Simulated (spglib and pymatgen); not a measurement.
Space group Imma (No. 74); a = 5.168 Å, b = 5.404 Å, c = 7.214 Å, α = β = γ = 90.00°

```
atom  site  symmetry       x       y       z
----  ----  --------  ------  ------  ------
Sm      4e       mm2  0.0000  0.7500  0.1257
Fe      4c     .2/m.  0.2500  0.2500  0.2500
Co      4b     2/m..  0.0000  0.0000  0.5000
```

All Sm atoms are moved by 0.15 Å along [010], the rest is kept.

Question: Which space group has the crystal after this change?

Answer: Orthorhombic, point group mm2 (order 4, from 8), Pearson symbol oI12. (No energy is implied.) Sites in one of the equivalent settings:

Space group Ima2 (No. 46); a = 5.168 Å, b = 7.214 Å, c = 5.404 Å, α = 90.00°, β = 90.00°, γ = 90.00°

| atom | site | symmetry | x | y | z |
|---|---|---|---|---|---|
| Sm | 4b | m.. | 0.2500 | 0.3757 | 0.4722 |
| Fe | 4a | ..2 | 0.0000 | 0.0000 | 0.5000 |
| Co | 4b | m.. | 0.2500 | 0.7500 | 0.2500 |

The structure is the DFT-relaxed one (GGA, GGA+U or r2SCAN) of Materials Project entry mp-1219068. (spglib and pymatgen; tolerance 0.01 Å.)
